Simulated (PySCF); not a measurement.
Gas-phase reaction: 4 CF3 + 3 CH4 → 2 CH3CF3 + 3 CH2F2

Computed with PySCF (xtb for GFN2) and rigid-rotor harmonic-oscillator thermochemistry at 1 bar. † marks an energy on the PBE0/def2-TZVP geometry and frequencies; other levels use their own. Open shells (unrestricted): CF3 (multiplicity 2); the rest are closed-shell singlets. GFN2 has no spin-polarisation term. The harmonic model lacks anharmonicity and excited electronic states, which grow with temperature; levels with a mode under 35 cm⁻¹ are left out. Internal rotation in CH3CF3 is treated as a harmonic vibration of one conformer, which makes the entropy rough.

ΔH° and ΔS° at 298 K: BLYP/def2-TZVP† -653 kJ, -304 J/K; GFN2-xTB -956 kJ, -302 J/K; HF/def2-TZVP† -538 kJ, -304 J/K; PBE0/def2-SVP† -702 kJ, -304 J/K; LDA/def2-TZVP† -810 kJ, -304 J/K.

Question: With the heat capacities included, give log10 K (1 bar) at 800, 1000, 1200, 1600, 1800 K from BLYP/def2-TZVP†, GFN2-xTB, HF/def2-TZVP†, PBE0/def2-SVP†, LDA/def2-TZVP†.

Answer: 
```json
[
 {"T (K)": "800", "BLYP/def2-TZVP†": "26.6", "GFN2-xTB": "46.6", "HF/def2-TZVP†": "19.1", "PBE0/def2-SVP†": "29.8", "LDA/def2-TZVP†": "36.9"},
 {"T (K)": "1000", "BLYP/def2-TZVP†": "18.1", "GFN2-xTB": "34.2", "HF/def2-TZVP†": "12.1", "PBE0/def2-SVP†": "20.7", "LDA/def2-TZVP†": "26.3"},
 {"T (K)": "1200", "BLYP/def2-TZVP†": "12.5", "GFN2-xTB": "26.0", "HF/def2-TZVP†": "7.5", "PBE0/def2-SVP†": "14.6", "LDA/def2-TZVP†": "19.3"},
 {"T (K)": "1600", "BLYP/def2-TZVP†": "5.5", "GFN2-xTB": "15.8", "HF/def2-TZVP†": "1.8", "PBE0/def2-SVP†": "7.1", "LDA/def2-TZVP†": "10.7"},
 {"T (K)": "1800", "BLYP/def2-TZVP†": "3.3", "GFN2-xTB": "12.5", "HF/def2-TZVP†": "-0.1", "PBE0/def2-SVP†": "4.7", "LDA/def2-TZVP†": "7.8"}
]
```
